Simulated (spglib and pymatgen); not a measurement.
Simulated powder pattern, Fe Kα, λ = 1.93735 Å (kinematic, ideal powder, no thermal factors, no anomalous dispersion; the 14 strongest lines at most, above 1 %, up to 2θ = 90°):

```tsv
2θ (°)	I/Imax (%)
17.47	18
20.67	100
22.03	75
28.25	13
31.03	26
35.36	16
35.49	16
37.13	14
37.25	40
37.85	54
38.40	27
48.60	13
50.61	14
60.15	12
```

Q: Which structure gives this pattern?
A) K2TeH6SeO10, C2/c (No. 15), a = 11.7524 Å, b = 6.5322 Å, c = 14.1030 Å, α = γ = 90.00°, β = 106.84°
B) KVH6SO9, P2₁ (No. 4), a = 6.2813 Å, b = 9.9509 Å, c = 6.6244 Å, α = γ = 90.00°, β = 107.11°
C) K2CdH4(SeO5)2, P-1 (No. 2), a = 6.7086 Å, b = 7.6997 Å, c = 11.5907 Å, α = 72.15°, β = 74.46°, γ = 70.04°
D) KVH6SeO9, P2₁ (No. 4), a = 6.4662 Å, b = 10.1411 Å, c = 6.6999 Å, α = γ = 90.00°, β = 107.79°

A: D, KVH6SeO9, P2₁ (No. 4), a = 6.4662 Å, b = 10.1411 Å, c = 6.6999 Å, α = γ = 90.00°, β = 107.79°

Other candidates: KVH6SO9, DFT-relaxed, Materials Project mp-560059; K2CdH4(SeO5)2, DFT-relaxed, Materials Project mp-697945; K2TeH6SeO10, DFT-relaxed, Materials Project mp-723043.

Structure: Materials Project mp-1201848, relaxed with DFT. (spglib and pymatgen; tolerance 0.01 Å.)
